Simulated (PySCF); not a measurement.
Gas-phase reaction: GeCl₂ + 3 SiH₂Cl₂ = H₃SiGeH₃ + Cl₂ + 2 SiCl₃

Energies from PySCF, thermal terms from the rigid-rotor harmonic-oscillator model, ideal gas at 1 bar. † marks an energy on the PBE0/def2-TZVP geometry and frequencies. CCSD(T) freezes the core. Open shells (unrestricted): SiCl₃ (multiplicity 2); the rest are closed-shell singlets. B3LYP is the form with VWN-RPA correlation. Ge: all electrons, no relativistic terms. CCSD(T) isn't extrapolated to the basis-set limit; its ΔH°(298 K) is 567.2 kJ in def2-SVP and 564.1 kJ in def2-TZVPP. The harmonic model lacks anharmonicity and excited electronic states, which grow with temperature; levels with a mode under 35 cm⁻¹ are left out. Internal rotation in H₃SiGeH₃ is treated as a harmonic vibration of one conformer, which makes the entropy rough.

ΔH° and ΔS° at 298 K: B3LYP/def2-TZVP† 568 kJ, -1 J/K; BLYP/def2-TZVP† 555 kJ, -1 J/K; CCSD(T)/def2-SVP† 567 kJ, -1 J/K.

Task: With the heat capacities included, give log10 K (1 bar) at 500, 600, 1000, 1800, 2000 K from B3LYP/def2-TZVP†, BLYP/def2-TZVP†, CCSD(T)/def2-SVP†.

Result: 
```json
[
 {"T (K)": "500", "B3LYP/def2-TZVP†": "-59.2", "BLYP/def2-TZVP†": "-57.9", "CCSD(T)/def2-SVP†": "-59.2"},
 {"T (K)": "600", "B3LYP/def2-TZVP†": "-49.3", "BLYP/def2-TZVP†": "-48.2", "CCSD(T)/def2-SVP†": "-49.3"},
 {"T (K)": "1000", "B3LYP/def2-TZVP†": "-29.3", "BLYP/def2-TZVP†": "-28.7", "CCSD(T)/def2-SVP†": "-29.3"},
 {"T (K)": "1800", "B3LYP/def2-TZVP†": "-15.9", "BLYP/def2-TZVP†": "-15.6", "CCSD(T)/def2-SVP†": "-15.9"},
 {"T (K)": "2000", "B3LYP/def2-TZVP†": "-14.2", "BLYP/def2-TZVP†": "-13.9", "CCSD(T)/def2-SVP†": "-14.2"}
]
```
